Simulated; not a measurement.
The program is run on Y3Ti (P1, 4 atoms in the cell), and the run fails. The aim is a self-consistent single point with DFT, PBE, plane waves, default PAW files.

Cell that was meant: a = 6.2645 Å, b = 6.2645 Å, c = 6.2645 Å, α = 135.46°, β = 135.46°, γ = 64.82°.

Part of the input:

Input for the program:
```yaml
    - { symbol: Y, position: [0.266428, 0.752563, 0.508127] }
    - { symbol: Ti, position: [-0.015937, -0.004363, -0.013089] }
kpoints:
  mp_grid: { grid: [6, 6, 8], shift: [1, 1, 1] }
hamiltonian:
  xc: pbe
  pseudopotentials: { kind: paw }
```

Output (repeated stretches shortened):

```
Error: invalid value for `kpoints.mp_grid.shift`: each number counts steps of the mesh from Γ, half a step is 0.5 and a whole step moves no point: type 0.5 for a flag of 1, and leave whole steps out of any other number: each must be finite and in (-1, 1); got [1, 1, 1]
```

Task: From the messages shown, name the fault and mend the input.

Result: The fault is a mesh shift typed as a flag of 1. The shift is counted in steps of the mesh here, so half a step is 0.5; the flag 1 belongs to another code's convention. To fix it, type 0.5 for half a step, or no shift. The program stopped before any SCF iteration.

An input that runs soundly differs in these lines (not the only fix; some lines may just follow from the change or write a value another way):
```diff
-  mp_grid: { grid: [6, 6, 8], shift: [1, 1, 1] }
+  mp_grid: { grid: [6, 6, 8] }
```

With that input, the run converged in 6 iterations: free energy E − TS (on the zero of these files) -14044.5768 eV; Fermi level (on the code's own zero) 9.55 eV; pressure -2.60 GPa; largest force (vector length) 0.388 eV/Å (DFT, PBE, plane waves, default PAW files).

On the sound input: the starting cell was generated: these elements placed on a structure prototype, without a prior relaxation; it need not be a known phase or ordering of this composition. Its atoms were displaced at random. Spin polarisation is off. The program's pressure includes its estimate of the finite-basis (Pulay) stress.
